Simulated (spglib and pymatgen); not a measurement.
Space group Immm (No. 71); a = 4.0724 Å, b = 6.4654 Å, c = 13.4496 Å, α = 90.00°, β = 90.00°, γ = 90.00°

```tsv
atom	site	symmetry	x	y	z
Lu	2d	mmm	0.0000	0.5000	0.0000
Lu	4i	mm2	0.0000	0.0000	0.1276
Si	4j	mm2	0.0000	0.5000	0.2171
Si	4h	m2m	0.5000	0.1864	0.0000
Cu	8l	m..	0.0000	0.1914	0.3302
```

**Question.** What layers does a cut along (001) meet, and what is the surface unit cell?

**Answer.** Surface mesh 4.072 Å × 6.465 Å, angle 90.0°, area 26.33 Å². The stacking repeats (up to a lateral shift) every 6.725 Å. Layers (atoms within 0.1 Å grouped), per mesh:

```json
[
 {"layer": "1", "height (Å)": "0.00", "atoms": "Lu", "gap to next (Å)": "0.57"},
 {"layer": "2", "height (Å)": "0.57", "atoms": "Cu2", "gap to next (Å)": "0.64"},
 {"layer": "3", "height (Å)": "1.20", "atoms": "Si", "gap to next (Å)": "0.88"},
 {"layer": "4", "height (Å)": "2.09", "atoms": "Si", "gap to next (Å)": "0.64"},
 {"layer": "5", "height (Å)": "2.73", "atoms": "Cu2", "gap to next (Å)": "0.57"},
 {"layer": "6", "height (Å)": "3.29", "atoms": "Lu", "gap to next (Å)": "1.72"},
 {"layer": "7", "height (Å)": "5.01", "atoms": "Lu Si2", "gap to next (Å)": "1.72"}
]
```

The structure is the DFT-relaxed one (GGA, GGA+U or r2SCAN) of Materials Project entry mp-1102095. By spglib and pymatgen, symprec 0.01 Å.
